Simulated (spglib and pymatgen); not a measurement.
# TbIn2Ni structure problem

```yaml
crystal:
  lattice:
    - [2.16873, -5.21633, 0.00000]
    - [2.16873, 5.21633, 0.00000]
    - [0.00000, 0.00000, 7.29382]
  atoms:
    - { symbol: Tb, position: [0.56863, 0.43137, 0.75000] }
    - { symbol: Tb, position: [0.43137, 0.56863, 0.25000] }
    - { symbol: In, position: [0.85583, 0.14417, 0.54990] }
    - { symbol: In, position: [0.14417, 0.85583, 0.45010] }
    - { symbol: In, position: [0.14417, 0.85583, 0.04990] }
    - { symbol: In, position: [0.85583, 0.14417, 0.95010] }
    - { symbol: Ni, position: [0.71212, 0.28788, 0.25000] }
    - { symbol: Ni, position: [0.28788, 0.71212, 0.75000] }
```

Give it as an XYZ file.


```xyz
8
Lattice="2.1687 -5.2163 0.0000 2.1687 5.2163 0.0000 0.0000 0.0000 7.2938" Properties=species:S:1:pos:R:3 pbc="T T T"
Tb     2.1687    -0.7160     5.4704
Tb     2.1687     0.7160     1.8235
In     2.1687    -3.7123     4.0109
In     2.1687     3.7123     3.2829
In     2.1687     3.7123     0.3640
In     2.1687    -3.7123     6.9299
Ni     2.1687    -2.2130     1.8235
Ni     2.1687     2.2130     5.4704
```

The structure is the DFT-relaxed one (GGA, GGA+U or r2SCAN) of Materials Project entry mp-672325. Analysis: spglib and pymatgen, 0.01 Å.
